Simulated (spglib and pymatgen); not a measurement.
Space group P6₃/mmc (No. 194); a = 6.100 Å, b = 6.100 Å, c = 16.111 Å, α = 90.00°, β = 90.00°, γ = 120.00°

```json
[
 {"atom": "Ba", "site": "2b", "symmetry": "-6m2", "x": "0.0000", "y": "0.0000", "z": "0.2500"},
 {"atom": "Ba", "site": "4f", "symmetry": "3m.", "x": "0.6667", "y": "0.3333", "z": "0.1271"},
 {"atom": "Sr", "site": "2a", "symmetry": "-3m.", "x": "0.0000", "y": "0.0000", "z": "0.0000"},
 {"atom": "Nb", "site": "4f", "symmetry": "3m.", "x": "0.3333", "y": "0.6667", "z": "0.1558"},
 {"atom": "O", "site": "6h", "symmetry": "mm2", "x": "0.0318", "y": "0.5159", "z": "0.2500"},
 {"atom": "O", "site": "12k", "symmetry": ".m.", "x": "0.1724", "y": "0.3447", "z": "0.1023"}
]
```

The cell is strained by -3 % along [010]; perpendicular directions and fractional coordinates are kept.

**Question.** Which space group has the crystal after this change?

**Answer.** Orthorhombic, point group mmm (order 8, from 24), Pearson symbol oS60. Sites in one of the equivalent settings:

Space group Cmcm (No. 63); a = 5.9174 Å, b = 10.5663 Å, c = 16.1107 Å, α = β = γ = 90.00°

| atom | site | symmetry | x | y | z |
|---|---|---|---|---|---|
| Ba | 4c | m2m | 0.0000 | 0.0000 | 0.2500 |
| Ba | 8f | m.. | 0.0000 | 0.3333 | 0.1271 |
| Sr | 4a | 2/m.. | 0.0000 | 0.0000 | 0.0000 |
| Nb | 8f | m.. | 0.0000 | 0.6667 | 0.1558 |
| O | 4c | m2m | 0.0000 | 0.5159 | 0.2500 |
| O | 8g | ..m | 0.2739 | 0.2420 | 0.2500 |
| O | 8f | m.. | 0.0000 | 0.1724 | 0.6023 |
| O | 16h | 1 | 0.2585 | 0.0862 | 0.1023 |

The structure is the DFT-relaxed one (GGA, GGA+U or r2SCAN) of Materials Project entry mp-540794. Worked out with spglib and pymatgen to 0.01 Å.
